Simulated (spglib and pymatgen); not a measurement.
# AgPd in R-3m

```cif
data_Ag3Pd3
_chemical_formula_sum 'Ag3 Pd3'
_space_group_name_H-M_alt 'R-3m :H'
_space_group_IT_number 166
_space_group_name_Hall '-R 3 2"'
_cell_length_a 2.82389
_cell_length_b 2.82389
_cell_length_c 13.90307
_cell_angle_alpha 90.000
_cell_angle_beta 90.000
_cell_angle_gamma 120.000
loop_
_atom_site_label
_atom_site_type_symbol
_atom_site_symmetry_multiplicity
_atom_site_Wyckoff_symbol
_atom_site_fract_x
_atom_site_fract_y
_atom_site_fract_z
_atom_site_occupancy
Ag1 Ag 3 a 0.00000 0.00000 0.00000 1
Pd1 Pd 3 b 0.00000 0.00000 0.50000 1
```

Task: Describe the stacking of atomic layers parallel to (001) and the surface mesh of an ideal cut.

Result: Surface mesh 2.824 Å × 2.824 Å, angle 120.0°, area 6.91 Å². The stacking repeats (up to a lateral shift) every 4.634 Å. Layers (atoms within 0.1 Å grouped), per mesh:

```tsv
layer	height (Å)	atoms	gap to next (Å)
1	0.00	Ag	2.32
2	2.32	Pd	2.32
```

Structure: Materials Project mp-1229012, relaxed with DFT. By spglib and pymatgen, symprec 0.01 Å.
